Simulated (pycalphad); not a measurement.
## Phase fractions of Al-0.85Zr (at.%)

Computed with pycalphad from the COST 507 light-alloy database (1999), at 1 atm. These are 1990s assessments: newer ones move some temperatures and phases. Amounts are mole fractions of atoms. Diffusion is slow at the low end, where real alloys seldom reach equilibrium.

| T (°C) | liquid | AL3ZR | fcc |
|---|---|---|---|
| 1077 | 1.000 | - | - |
| 1027 | 0.998 | 0.002 | - |
| 977 | 0.988 | 0.012 | - |
| 927 | ? | ? | - |
| 877 | 0.976 | 0.024 | - |
| 827 | 0.972 | 0.028 | - |
| 777 | 0.970 | 0.030 | - |
| 727 | 0.968 | 0.032 | - |
| 677 | 0.967 | 0.033 | - |
| 627 | - | 0.032 | 0.968 |
| 577 | - | 0.032 | 0.968 |
| 527 | - | 0.033 | 0.967 |
| 477 | - | 0.033 | 0.967 |
| 427 | - | 0.034 | 0.966 |
| 377 | - | 0.034 | 0.966 |
| 327 | - | 0.034 | 0.966 |
| 277 | - | 0.034 | 0.966 |
| 227 | - | 0.034 | 0.966 |

**Question.** Some entries are withheld; supply them.

**Answer.** 
- 927, liquid: 0.981
- 927, AL3ZR: 0.019

Database names, with the compositions (at.%) that they take in these runs: AL3ZR: Al 75 Zr 25.
